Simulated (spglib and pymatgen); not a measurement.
Simulated powder pattern, Co Kα, λ = 1.79026 Å (kinematic, ideal powder, no thermal factors, no anomalous dispersion; the 14 strongest lines at most, above 1 %, up to 2θ = 90°):

```
2θ (°)  I/Imax (%)
------  ----------
12.37          100
21.51          2.2
33.13          7.3
40.76          8.7
45.73          3.2
47.15          6.0
48.94          6.5
50.11           14
51.82           15
56.03          2.4
58.84          2.7
61.40          7.3
89.92          2.8
89.93          2.1
```

### Question
Pick the candidate that matches the pattern.
A. Cs(MoS)3, P6₃/m (No. 176), a = b = 9.4229 Å, c = 4.4310 Å, α = β = 90.00°, γ = 120.00°
B. KCr5S8, C2/m (No. 12), a = 17.9809 Å, b = 3.4935 Å, c = 8.7044 Å, α = γ = 90.00°, β = 105.45°
C. K2SnS3, P-1 (No. 2), a = 6.7720 Å, b = 7.4852 Å, c = 8.2602 Å, α = 75.60°, β = 73.06°, γ = 66.94°
D. K(MoS)3, P6₃/m (No. 176), a = b = 9.5916 Å, c = 4.4762 Å, α = β = 90.00°, γ = 120.00°

### Answer
D, K(MoS)3, P6₃/m (No. 176), a = b = 9.5916 Å, c = 4.4762 Å, α = β = 90.00°, γ = 120.00°

Other candidates: Cs(MoS)3, DFT-relaxed, Materials Project mp-561682; KCr5S8, DFT-relaxed, Materials Project mp-12178; K2SnS3, DFT-relaxed, Materials Project mp-1120733.

Structure: Materials Project mp-1103996, relaxed with DFT. By spglib and pymatgen, symprec 0.01 Å.
